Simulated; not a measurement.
Band structure of NiHO₂ (P1, 4 atoms in the cell).

```
CELL_PARAMETERS angstrom
      2.67589    -1.42626     0.00000
      2.67589     1.42626     0.00000
     -1.13547     0.00000     4.40482
ATOMIC_POSITIONS crystal
  Ni 0.00294 0.00115 0.99864
  H  0.49077 0.48696 0.46441
  O  0.40046 0.40571 0.23326
  O  0.60584 0.60618 0.77044
```
Moments meant for the start (each program seeds them in its own way; μB, in the order of the atoms Ni H O O): 2.0 0.0 0.0 0.0.

Method: LDA (PW92), PAW files made with PBE (plane waves).

Settings: kpoints.mp_grid.grid = 7 7 4; hamiltonian.xc = lda; hamiltonian.pseudopotentials = {kind: paw} (the program's default PAW files); magnetization.spin_polarized = true; scf.occupations.method = gaussian; scf.occupations.width = 0.136 eV; kpoints.band_path.npoints = 8.

The starting cell comes from a database of computed structures (which also holds hypothetical and non-ambient phases and stackings), without a prior relaxation at this level. Its atoms were displaced at random from the sites of space group no. 8. With one magnetic atom in the cell only a parallel order is possible.

Levels in eV from the Fermi level, bands 13 to 20 of the first spin channel:
```tsv
point	13	14	15	16	17	18	19	20
Γ	-2.36	-2.23	-1.63	0.27	0.89	4.40	8.59	12.60
Y	-2.34	-1.91	-1.65	-1.05	0.84	9.25	9.88	11.09
F	-2.26	-1.78	-1.52	-0.41	0.69	7.45	10.55	11.66
L	-2.32	-1.92	-1.66	-0.07	0.54	8.43	9.31	10.76
I	-2.13	-1.86	-1.61	-0.35	0.08	9.93	10.34	11.53
```

Bands cross the Fermi level along this path, so the cell is metallic at this level.

The net moment of the cell came out as 0.97 μB.

Keys are those of the program.
